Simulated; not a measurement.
A run for the program: U-B3LYP/cc-pV(T+d)Z on AlF, a point of a bond scan (R = 2.006 Å). Files ending in .json are basis or fitting sets from the Basis Set Exchange.

Input for the program:
```yaml
crystal:
  periodic: [false, false, false]
  atoms:
    - {symbol: Al, position_ang: [-0.00000000, -0.00000000, -0.68383978]}
    - {symbol: F, position_ang: [0.00000000, 0.00000000, 1.32209023]}
basis:
  gaussian:
    orbitals: cc-pV_T+d_Z.json
hamiltonian:
  xc: {name: B3LYP}
magnetization: {spin_polarized: true, initial_magnetization: 0}
```

It printed:

```
WARN dft: RAYON_NUM_THREADS=1 ignored (pool sized by the plan → 1); use --threads N
Functional definition: B3LYP
integrals: 0.01 GiB planned
457 factors; their error is unknown
mean field: 0.17 GiB planned
mean field evaluation 1: about -9313.1188 eV, gradient 3.2e1 eV
mean field evaluation 2: about -9212.1017 eV, gradient 1.6e2 eV
mean field evaluation 4: about -9316.4818 eV, gradient 3.4e0 eV
mean field evaluation 8: about -9316.5228 eV, gradient 8.3e-3 eV
mean field evaluation 16: about -9316.5564 eV, gradient 3.3e-5 eV
mean field -9316.55637481 eV, -342.3771317855 hartree, gradient 3.3e-5 eV, S^2 0.000000; 0 other end points of the search recorded, 0 dependent functions left out
reference -9316.55654199 eV, -342.3771379292 hartree; 11, 11 occupied and 58, 58 virtual orbitals, 457 factors
Total energy: -9316.55654199 eV, -342.3771379292 hartree
```

The run converged.

Cost: very roughly 0.5 core-seconds.
